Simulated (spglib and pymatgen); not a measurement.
```yaml
crystal:
  lattice:
    - [6.00642, 0.00000, 0.00000]
    - [-3.00321, 5.20171, 0.00000]
    - [0.00000, 0.00000, 4.80758]
  atoms:
    - { symbol: Tl, position: [0.66667, 0.33333, 0.31384] }
    - { symbol: Tl, position: [0.33333, 0.66667, 0.68616] }
    - { symbol: Sn, position: [0.00000, 0.00000, 0.00000] }
    - { symbol: F, position: [0.84110, 0.15890, 0.77118] }
    - { symbol: F, position: [0.15890, 0.84110, 0.22882] }
    - { symbol: F, position: [0.84110, 0.68220, 0.77118] }
    - { symbol: F, position: [0.15890, 0.31780, 0.22882] }
    - { symbol: F, position: [0.31780, 0.15890, 0.77118] }
    - { symbol: F, position: [0.68220, 0.84110, 0.22882] }
```

Problem. Write the same structure as an XYZ file.

Solution. 
```xyz
9
Lattice="6.0064 0.0000 0.0000 -3.0032 5.2017 0.0000 0.0000 0.0000 4.8076" Properties=species:S:1:pos:R:3 pbc="T T T"
Tl     3.0032     1.7339     1.5088
Tl     0.0000     3.4678     3.2988
Sn     0.0000     0.0000     0.0000
F      4.5748     0.8266     3.7075
F     -1.5716     4.3752     1.1001
F      3.0032     3.5486     3.7075
F      0.0000     1.6531     1.1001
F      1.4316     0.8266     3.7075
F      1.5716     4.3752     1.1001
```

The structure is the DFT-relaxed one (GGA, GGA+U or r2SCAN) of Materials Project entry mp-10401. Worked out with spglib and pymatgen to 0.01 Å.
